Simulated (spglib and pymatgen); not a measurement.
Simulated powder pattern, Cu Kα1, λ = 1.54056 Å (kinematic, ideal powder, no thermal factors, no anomalous dispersion; the 14 strongest lines at most, above 1 %, up to 2θ = 90°):

| 2θ (°) | I/Imax (%) |
|---|---|
| 25.08 | 21 |
| 29.89 | 70 |
| 29.93 | 100 |
| 35.20 | 8.2 |
| 39.43 | 17 |
| 42.81 | 40 |
| 46.82 | 12 |
| 53.11 | 27 |
| 53.13 | 20 |
| 56.57 | 9.8 |
| 62.18 | 18 |
| 65.32 | 9.4 |
| 70.51 | 12 |
| 86.17 | 11 |

### Question
Pick the candidate that matches the pattern.
A) BaTbMn2O5, P4/nmm, origin choice 1 (No. 129), a = b = 5.6307 Å, c = 7.8497 Å, α = β = γ = 90.00°
B) Ba3TbRu2O9, P6₃/mmc (No. 194), a = b = 5.9667 Å, c = 14.6400 Å, α = β = 90.00°, γ = 120.00°
C) Sr2TbRuO6, P2₁/c (No. 14), a = 5.8229 Å, b = 5.8971 Å, c = 10.0766 Å, α = γ = 90.00°, β = 124.88°
D) BaTb2PdO5, P4/mbm (No. 127), a = b = 6.6117 Å, c = 5.9317 Å, α = β = γ = 90.00°

### Answer
B, Ba3TbRu2O9, P6₃/mmc (No. 194), a = b = 5.9667 Å, c = 14.6400 Å, α = β = 90.00°, γ = 120.00°

Other candidates: Sr2TbRuO6, DFT-relaxed, Materials Project mp-6068; BaTbMn2O5, DFT-relaxed, Materials Project mp-1106241; BaTb2PdO5, DFT-relaxed, Materials Project mp-9760.

Structure: Materials Project mp-6345, relaxed with DFT. (spglib and pymatgen; tolerance 0.01 Å.)
